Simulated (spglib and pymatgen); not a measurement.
Simulated powder pattern, Co Kα, λ = 1.79026 Å (kinematic, ideal powder, no thermal factors, no anomalous dispersion; the 14 strongest lines at most, above 1 %, up to 2θ = 90°):

```
2θ (°)  I/Imax (%)
------  ----------
28.87           35
29.75           29
32.90           15
33.92          100
36.10           96
38.81           94
44.88           27
51.48           25
53.45           25
53.94           27
54.14           25
54.72           17
55.46           21
56.19           15
```

**Question.** To which candidate does the pattern belong?
A. CaC2, P-1 (No. 2), a = 3.8558 Å, b = 3.9725 Å, c = 7.2629 Å, α = 81.47°, β = 86.77°, γ = 62.41°
B. CaC2, C2/c (No. 15), a = 6.5957 Å, b = 4.1626 Å, c = 7.3841 Å, α = γ = 90.00°, β = 107.32°
C. CaC2, I4/mmm (No. 139), a = b = 3.8686 Å, c = 6.4042 Å, α = β = γ = 90.00°
D. CaC2, C2/m (No. 12), a = 7.1578 Å, b = 3.8306 Å, c = 7.4158 Å, α = γ = 90.00°, β = 106.97°

**Answer.** A, CaC2, P-1 (No. 2), a = 3.8558 Å, b = 3.9725 Å, c = 7.2629 Å, α = 81.47°, β = 86.77°, γ = 62.41°

Other candidates: CaC2, DFT-relaxed, Materials Project mp-2482; CaC2, DFT-relaxed, Materials Project mp-1575; CaC2, DFT-relaxed, Materials Project mp-917.

Structure: Materials Project mp-642822, relaxed with DFT. By spglib and pymatgen, symprec 0.01 Å.
